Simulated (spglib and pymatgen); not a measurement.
Space group Immm (No. 71); a = 3.4569 Å, b = 4.3546 Å, c = 11.8689 Å, α = β = γ = 90.00°

| atom | site | symmetry | x | y | z |
|---|---|---|---|---|---|
| Sc | 4j | mm2 | 0.5000 | 0.0000 | 0.1873 |
| Sc | 2c | mmm | 0.0000 | 0.0000 | 0.5000 |
| Ni | 2a | mmm | 0.0000 | 0.0000 | 0.0000 |
| C | 8l | m.. | 0.0000 | 0.3327 | 0.1241 |

Do the factor-group analysis of the Γ-point phonons.

Point group mmm, 8 atoms in the primitive cell, 24 modes. Γ = 3Ag + B1g + 2B2g + 3B3g + Au + 5B1u + 5B2u + 4B3u. Acoustic: B1u + B2u + B3u. IR active: 4B1u + 4B2u + 3B3u. Raman active: 3Ag + B1g + 2B2g + 3B3g. Silent: Au. (Labels as in phonopy's character tables, standard setting.)

State what symmetry allows for the dielectric, piezoelectric and elastic tensors.


| Property | Result |
|---|---|
| Point group | mmm |
| Centre of inversion | yes |
| Chiral (Sohncke) group | no |
| Spontaneous polarisation | forbidden |
| Dielectric tensor | 3 independent; non-zero ε11, ε22, ε33 |
| Piezoelectric tensor | all zero |
| Elastic tensor | 9 independent; non-zero C11, C12, C13, C22, C23, C33, C44, C55, C66 |

(Cartesian frame: a along x, b in the xy plane; Voigt indices.)

Coordinates from mp-1025464 of the Materials Project (computed, not measured). (spglib and pymatgen; tolerance 0.01 Å.)
